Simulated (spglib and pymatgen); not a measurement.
## ReCl6 in R-3

Space group R-3, hexagonal axes (No. 148); a = 6.0965 Å, b = 6.0965 Å, c = 16.6562 Å, α = 90.00°, β = 90.00°, γ = 120.00°

| atom | site | symmetry | x | y | z |
|---|---|---|---|---|---|
| Re | 3a | -3. | 0.0000 | 0.0000 | 0.0000 |
| Cl | 18f | 1 | 0.3636 | 0.0232 | 0.2543 |

**Question.** What layers does a cut along (001) meet, and what is the surface unit cell?

**Answer.** Surface mesh 6.096 Å × 6.096 Å, angle 120.0°, area 32.19 Å². The stacking repeats (up to a lateral shift) every 5.552 Å. Layers (atoms within 0.1 Å grouped), per mesh:

```json
[
 {"layer": "1", "height (Å)": "0.00", "atoms": "Cl3", "gap to next (Å)": "1.32"},
 {"layer": "2", "height (Å)": "1.32", "atoms": "Re", "gap to next (Å)": "1.32"},
 {"layer": "3", "height (Å)": "2.63", "atoms": "Cl3", "gap to next (Å)": "2.92"}
]
```

The structure is the DFT-relaxed one (GGA, GGA+U or r2SCAN) of Materials Project entry mp-1078114. Analysis: spglib and pymatgen, 0.01 Å.
